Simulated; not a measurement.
Molecule: SiBr₃, net charge 0, doublet state. It need not be the lowest isomer of its formula. 
Geometry from a B3LYP-D3(BJ)/def2-TZVP optimisation:
```
Si
Br 1 2.2352
Br 1 2.2352 2 109.89
Br 1 2.2352 2 109.89 3 121.03
```
Charge 0, spin multiplicity 2.

Quantity: vertical electron affinity (to the singlet state of charge -1; a negative value means that the extra electron is unbound and the number depends on the basis; each state is the SCF solution reached for its spin; the molecule has degenerate orbitals, so one determinant may break the symmetry), in eV. Cores are frozen in the correlated levels unless marked. UHF or UKS for open shells. Spin-orbit coupling is left out. Frozen are the shells of the preceding noble gas and the d and f shells that filled before the atom's block. No relativistic terms. Anions need diffuse functions: def2-D sets add few. CBS marks a two-point X^-3 extrapolation of the correlation energy; Hartree-Fock from the larger set. [CCSD(T)-MP2]/basis is that difference in the basis named.

```tsv
level	program	vertical electron affinity (eV)
HF/def2-SVPD	unnamed code	1.31
HF/def2-TZVPPD	unnamed code	1.24
PBE/def2-TZVPD	unnamed code	2.19
wB97M-V/def2-TZVPD	unnamed code	2.36
wB97X/def2-TZVPD	unnamed code	2.22
B2PLYP/def2-TZVPD	unnamed code	2.21
RI-MP2/CBS(def2-TZVPPD,def2-QZVPPD)	unnamed code	2.32
SCS-MP2/def2-SVPD	unnamed code	2.07
CCSD(T)/def2-TZVPPD	unnamed code	2.20
RI-MP2/CBS(def2-TZVPPD,def2-QZVPPD)+[CCSD(T)-MP2]/def2-TZVPPD	unnamed code	2.36
```
